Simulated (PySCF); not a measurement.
Gas-phase reaction: 2 Ge2H6 + 2 C2H3 (vinyl) + 3 H2 ⇌ 4 CH3GeH3

Computed with PySCF and rigid-rotor harmonic-oscillator thermochemistry at 1 bar. † marks an energy on the PBE0/def2-TZVP geometry and frequencies; other levels use their own. Open shells (unrestricted): C2H3 (vinyl) (multiplicity 2); the rest are closed-shell singlets. Ge: all electrons, no relativistic terms.

```
level               ΔH°(298 K), kJ
------------------  --------------
PBE/def2-SVP                   [?]
PBE/def2-TZVP†                -721
PBE0/def2-QZVP†               -757
PBE0/def2-SVP†                 [?]
r2SCAN/def2-TZVP†             -715
ωB97M-V/def2-TZVP†            -760
ωB97X-V/def2-TZVP†             [?]
```

Task: Complete the blanks.

Result: 
- PBE/def2-SVP, ΔH°(298 K), kJ: -750
- PBE0/def2-SVP†, ΔH°(298 K), kJ: -784
- ωB97X-V/def2-TZVP†, ΔH°(298 K), kJ: -775
